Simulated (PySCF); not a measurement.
Gas-phase reaction: PH + 2 H2 + Si ⇌ H3SiPH2

Energies from PySCF, thermal terms from the rigid-rotor harmonic-oscillator model, ideal gas at 1 bar. † marks an energy on the PBE0/def2-TZVP geometry and frequencies; other levels use their own. CCSD(T) freezes the core. 6-31G* has spherical d functions here. Open shells (unrestricted): PH (multiplicity 3), Si (multiplicity 3, electronic degeneracy 9); the rest are closed-shell singlets. Spin-orbit splitting is ignored; it lowers the true energy and changes the entropy of Si. B3LYP is the form with VWN-RPA correlation. CCSD(T) isn't extrapolated to the basis-set limit; its ΔH°(298 K) is -595.3 kJ in def2-SVP and -632.8 kJ in def2-TZVPP. The harmonic model lacks anharmonicity and excited electronic states, which grow with temperature; levels with a mode under 35 cm⁻¹ are left out. Internal rotation in H3SiPH2 is treated as a harmonic vibration of one conformer, which makes the entropy rough.

ΔH° and ΔS° at 298 K: B3LYP/6-31G* -618 kJ, -346 J/K; BLYP/def2-TZVP† -616 kJ, -346 J/K; CCSD(T)/def2-SVP† -595 kJ, -346 J/K.

### Question
With the heat capacities included, give log10 K (1 bar) at 500, 1200, 1400, 1800, 2500 K from B3LYP/6-31G*, BLYP/def2-TZVP†, CCSD(T)/def2-SVP†.

### Answer
| T (K) | B3LYP/6-31G* | BLYP/def2-TZVP† | CCSD(T)/def2-SVP† |
|---|---|---|---|
| 500 | 46.3 | 46.1 | 44.0 |
| 1200 | 8.3 | 8.3 | 7.4 |
| 1400 | 4.5 | 4.5 | 3.7 |
| 1800 | -0.6 | -0.6 | -1.2 |
| 2500 | -5.4 | -5.4 | -5.9 |
